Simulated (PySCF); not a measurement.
Gas-phase reaction: GaBr + 4 H = GaH3 + HBr

Energies from PySCF, thermal terms from the rigid-rotor harmonic-oscillator model, ideal gas at 1 bar. † marks an energy on the PBE0/def2-TZVP geometry and frequencies. MP2 freezes the core. Open shells (unrestricted): H (multiplicity 2); the rest are closed-shell singlets. Br, Ga: all electrons, no relativistic terms. GaH3: computed as isolated molecules; such fragments, hydroxides, amides, oligomers or adducts are transient or little studied in the gas. MP2 isn't extrapolated to the basis-set limit.

HF/def2-TZVP† gives ΔH°(298 K) = -540 kJ.

Problem. What do r2SCAN/def2-TZVP†, MP2/def2-SVP†, ωB97X-V/def2-TZVP† give?

Solution. r2SCAN/def2-TZVP†: -735 kJ; MP2/def2-SVP†: -678 kJ; ωB97X-V/def2-TZVP†: -750 kJ. For scale, ΔH°(298 K) is -540 kJ at this level, -739 kJ at ωB97M-V/def2-TZVP†, and runs from -826 to -527 kJ over the 20 levels computed.
